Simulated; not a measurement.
Final energies of [C2H6ClSi]+ in kcal/mol relative to the state "singlet", each level at its own relaxed geometry (unnamed code in def2-TZVP; open shells unrestricted; singlets unrestricted at PBE, unrestricted at r2SCAN, unrestricted at B3LYP (VWN5), unrestricted at PBE0). A few starts can't show that the lowest structure is among them.

The multiplicity alone is fixed; the levels may sit in different spatial states of the open shells.

The structure taken as zero, at PBE0/def2-TZVP:

```xyz
10

C     -1.5608    -0.4894    -0.0324
Si    -0.0860     0.5715    -0.0611
C      1.6246    -0.0238     0.0844
Cl    -0.3513     2.5158    -0.2628
H     -1.8027    -0.7066     1.0175
H     -1.3504    -1.4446    -0.5227
H     -2.4227    -0.0016    -0.4902
H      2.0674    -0.0472    -0.9208
H      2.2260     0.6598     0.6892
H      1.6559    -1.0339     0.4989
```
Charge +1, spin multiplicity 1.

Some of these ends are very flat (a mode under 20 cm⁻¹), so their symmetry is not resolved and earns no star.

| state | ends at PBE0 as | PBE | r2SCAN | B3LYP (VWN5) | PBE0 |
|---|---|---|---|---|---|
| singlet | bonds of the start (C1) | 0.0 | 0.0 | 0.0 | 0.0 |
| triplet | bonds of the start (C1) | 71.4 | 71.0 | 74.5 | 75.0 |
